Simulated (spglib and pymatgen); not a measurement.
Tb2Al3Si2 in C2/m

Space group C2/m (No. 12); a = 10.1706 Å, b = 4.0481 Å, c = 6.6076 Å, α = γ = 90.00°, β = 101.24°

```csv
atom,site,symmetry,x,y,z
Tb,4i,m,0.1198,0.5000,0.3221
Al,4i,m,0.3055,0.0000,0.1321
Al,2a,2/m,0.0000,0.0000,0.0000
Si,4i,m,0.0919,0.0000,0.6415
```

Q: Decompose the zone-centre vibrations into irreducible representations and say which are IR or Raman active.

A: Point group 2/m, 7 atoms in the primitive cell, 21 modes. Γ = 6Ag + 3Bg + 4Au + 8Bu. Acoustic: Au + 2Bu. IR active: 3Au + 6Bu. Raman active: 6Ag + 3Bg. Silent: none. (Labels as in phonopy's character tables, standard setting.)

Structure: Materials Project mp-3194, relaxed with DFT. Analysis: spglib and pymatgen, 0.01 Å.
